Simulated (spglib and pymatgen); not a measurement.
## YMgAu in P-62m

Space group P-62m (No. 189); a = 7.575 Å, b = 7.575 Å, c = 4.094 Å, α = 90.00°, β = 90.00°, γ = 120.00°

```csv
atom,site,symmetry,x,y,z
Y,3f,m2m,0.0000,0.5881,0.0000
Mg,3g,m2m,0.7546,0.7546,0.5000
Au,2d,-6..,0.3333,0.6667,0.5000
Au,1a,-62m,0.0000,0.0000,0.0000
```

Q: Do the factor-group analysis of the Γ-point phonons.

A: Point group -6m2, 9 atoms in the primitive cell, 27 modes. Γ = 2A1' + 2A2' + 7E' + A1'' + 4A2'' + 2E''. Acoustic: E' + A2''. IR active: 6E' + 3A2''. Raman active: 2A1' + 6E' + 2E''. Silent: 2A2' + A1''. (Labels as in phonopy's character tables, standard setting.)

Q: Which tensor components does the point group allow?

A: 
| Property | Result |
|---|---|
| Point group | -6m2 |
| Centre of inversion | no |
| Chiral (Sohncke) group | no |
| Spontaneous polarisation | forbidden |
| Dielectric tensor | 2 independent; non-zero ε11, ε22, ε33 |
| Piezoelectric tensor | 1 independent; non-zero d11, d12, d26 |
| Elastic tensor | 5 independent; non-zero C11, C12, C13, C22, C23, C33, C44, C55, C66 |

(Cartesian frame: a along x, b in the xy plane; Voigt indices.)

Coordinates from mp-1205750 of the Materials Project (computed, not measured). By spglib and pymatgen, symprec 0.01 Å.
